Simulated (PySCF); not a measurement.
Gas-phase reaction: WO2F2 + 4 F = WF6 + O2

Method: PySCF energies (xtb for GFN2) plus ideal-gas RRHO corrections (1 bar). † marks an energy on the PBE0/def2-TZVP geometry and frequencies; other levels use their own. Open shells (unrestricted): F (multiplicity 2, electronic degeneracy 6), O2 (multiplicity 3); the rest are closed-shell singlets. GFN2 has no spin-polarisation term. Spin-orbit splitting is ignored; it lowers the true energy and changes the entropy of F. B3LYP is the form with VWN-RPA correlation. W: scalar-relativistic def2 core potential, no spin-orbit coupling. WO2F2: computed as isolated molecules; such fragments, hydroxides, amides, oligomers or adducts are transient or little studied in the gas. The harmonic model lacks anharmonicity and excited electronic states, which grow with temperature; levels with a mode under 35 cm⁻¹ are left out. Warning, point group unlike the PBE0 one: WO2F2 (GFN2-xTB).

ΔH° and ΔS° at 298 K: B3LYP/def2-TZVP† -1087 kJ, -406 J/K; GFN2-xTB -1450 kJ, -397 J/K; M06-2X/def2-TZVP† -1073 kJ, -406 J/K.

Question: With the heat capacities included, give log10 K (1 bar) at 500, 800, 1000, 1400, 2000 K from B3LYP/def2-TZVP†, GFN2-xTB, M06-2X/def2-TZVP†.

Answer: 
| T (K) | B3LYP/def2-TZVP† | GFN2-xTB | M06-2X/def2-TZVP† |
|---|---|---|---|
| 500 | 92.3 | 130.7 | 90.8 |
| 800 | 49.6 | 73.9 | 48.7 |
| 1000 | 35.4 | 55.0 | 34.7 |
| 1400 | 19.2 | 33.3 | 18.6 |
| 2000 | 7.0 | 17.1 | 6.6 |
